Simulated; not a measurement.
Some atoms of an NVE trajectory of Si (diamond structure), cell Si64, with the crystal as the starting point [in the run: it stayed crystalline; mean temperature 294 K (target 300 K); density 2.28 g/cm³]; time step 2.0 fs, velocity Verlet. Computed with r2SCAN (plane waves, PAW). On the run's last frame a denser k-mesh moved the forces by 0.028 eV/Å rms, the static pressure by -0.78 GPa and the free energy by -101 meV/atom, which is about how far such values are converged.

| atom | mass (u) | x y z (Å) | v (Å/fs) | F (eV/Å) |
|---|---|---|---|---|
| Si4 | 28.085 | 1.21763 1.30798 4.31872 | 0.002397 0.000829 0.003984 | 1.1611 0.1062 -0.4159 |
| Si20 | 28.085 | 1.34195 6.75436 4.33625 | 0.003479 -0.001088 0.001764 | -0.6778 -0.3040 0.5691 |
| Si30 | 28.085 | 3.99673 9.51462 9.66948 | 0.001252 -0.000352 -0.002531 | -0.0609 0.0935 0.4096 |
| Si48 | 28.085 | 9.60606 1.29696 6.99842 | 0.000968 -0.000975 -0.000031 | 0.0747 -0.2147 0.0863 |

Q: Give their positions one step later.

A: x' = x + vΔt + FΔt²/(2m), with 1 eV/(Å·u) = 0.0096485 Å/fs².
```
atom             x' y' z' (Å)
----  -----------------------
Si4   1.22322 1.30971 4.32640
Si20  1.34845 6.75197 4.34017
Si30  3.99919 9.51398 9.66469
Si48  9.60804 1.29486 6.99842
```
